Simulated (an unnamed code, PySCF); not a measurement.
Gas-phase reaction in SMILES: Br[Si](Br)Br -> Br[Si-](Br)Br (an electron is taken up)
Geometries: B3LYP-D3(BJ)/def2-TZVP minima from the unnamed code. Frequencies are from the unnamed code or PySCF.

Property: adiabatic electron affinity (0 K, with B3LYP-D3(BJ) harmonic zero-point energies), positive where the reaction releases energy, in eV. Cores are frozen in the correlated levels unless marked. UHF or UKS for open shells. Spin-orbit coupling is left out. The frozen core is the preceding noble-gas configuration, with the filled d and f shells of earlier blocks. Non-relativistic. Anions need diffuse functions: def2-D sets add few; the other sets have none. Basis-set limits of correlation are two-point, X^-3; Hartree-Fock from the larger set.

| level | program | adiabatic electron affinity (eV) |
|---|---|---|
| HF/def2-SVPD | unnamed code | 2.36 |
| BLYP-D3(BJ)/def2-TZVPD | unnamed code + dftd3 | 3.10 |
| revPBE-D4/def2-TZVPD | unnamed code + dftd4 | 3.03 |
| r2SCAN-D3(BJ)/def2-TZVPD | unnamed code + dftd3 | 2.91 |
| B3LYP-D3(BJ)/def2-TZVPD | unnamed code + dftd3 | 3.21 |
| PBE0/def2-SVP | unnamed code | 2.84 |
| PBE0-D4/def2-TZVPD | unnamed code + dftd4 | 3.00 |

### Question
Estimate the value at CCSD(T)/CBS(def2-TZVPPD,def2-QZVPPD) as computed with the unnamed code.

### Answer
3.16 eV
